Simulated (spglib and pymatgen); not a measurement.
Space group Pnma (No. 62); a = 10.792 Å, b = 3.698 Å, c = 20.409 Å, α = 90.00°, β = 90.00°, γ = 90.00°

| atom | site | symmetry | x | y | z |
|---|---|---|---|---|---|
| Tb | 4c | .m. | 0.3671 | 0.2500 | 0.0794 |
| Tb | 4c | .m. | 0.3693 | 0.2500 | 0.2445 |
| Tb | 4c | .m. | 0.1341 | 0.7500 | 0.1687 |
| Tb | 4c | .m. | 0.1032 | 0.7500 | 0.3295 |
| C | 4c | .m. | 0.1175 | 0.2500 | 0.2509 |
| C | 4c | .m. | 0.1303 | 0.2500 | 0.6557 |
| Br | 4c | .m. | 0.1143 | 0.2500 | 0.0547 |
| Br | 4c | .m. | 0.1288 | 0.2500 | 0.4537 |
| Br | 4c | .m. | 0.1330 | 0.2500 | 0.8579 |

Question: Which lines does a powder of this crystal give with neutron radiation (λ = 1.5401 Å)?

Answer: Simulated powder pattern, neutron, λ = 1.5401 Å (kinematic, ideal powder, no thermal factors, coherent scattering alone; the 30 strongest lines at most, above 1 %, up to 2θ = 90°):

```csv
2θ (°),I/Imax (%),hkl
8.66,24,(002)
9.26,6.7,(101)
11.92,6.8,(102)
30.55,9.0,(212)
32.64,100,(015)
33.17,56,(400)
34.94,15,(207)
39.31,11,(017)
44.33,15,(0 0 10)
47.22,97,(415)
49.22,30,(020)
52.35,12,(417)
54.00,12,(2 1 10)+(604)
56.47,20,(4 0 10)
60.65,40,(420)
61.78,12,(227)
62.45,17,(2 1 12)
64.72,6.5,(4 0 12)
68.38,16,(0 2 10)
69.62,13,(800)
71.42,9.8,(2 0 15)
74.81,7.5,(6 1 10)
78.14,25,(4 2 10)
79.03,38,(815)
81.47,23,(035)
82.14,9.6,(6 1 12)
83.70,9.0,(4 1 15)
85.40,9.7,(4 2 12)+(3 2 13)
86.36,9.9,(8 0 10)
89.92,20,(820)
```

Structure: Materials Project mp-1208505, relaxed with DFT. By spglib and pymatgen, symprec 0.01 Å.
